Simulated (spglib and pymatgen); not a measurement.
Ho2(SeO3)3: triclinic, a = 6.9790 Å, b = 8.0052 Å, c = 8.9195 Å, α = 71.65°, β = 70.27°, γ = 66.14°.

Task: Give the spacings of the planes (0 -1 3) and (123) and the angle between them.

Result: d(0 -1 3) = 2.397 Å, d(123) = 2.706 Å, angle between normals 60.0°; both lie in the zone [-9 3 1].

Task: Compute d for (1 -2 3) and (-1 1 3) and their interplanar angle.

Result: d(1 -2 3) = 1.886 Å, d(-1 1 3) = 2.228 Å, angle between normals 76.3°; both lie in the zone [-9 -6 -1].

Task: Give the spacings of the planes (230) and (2 1 -2) and the angle between them.

Result: d(230) = 2.297 Å, d(2 1 -2) = 2.208 Å, angle between normals 43.6°; both lie in the zone [-3 2 -2].

The structure is the DFT-relaxed one (GGA, GGA+U or r2SCAN) of Materials Project entry mp-769014. (spglib and pymatgen; tolerance 0.01 Å.)
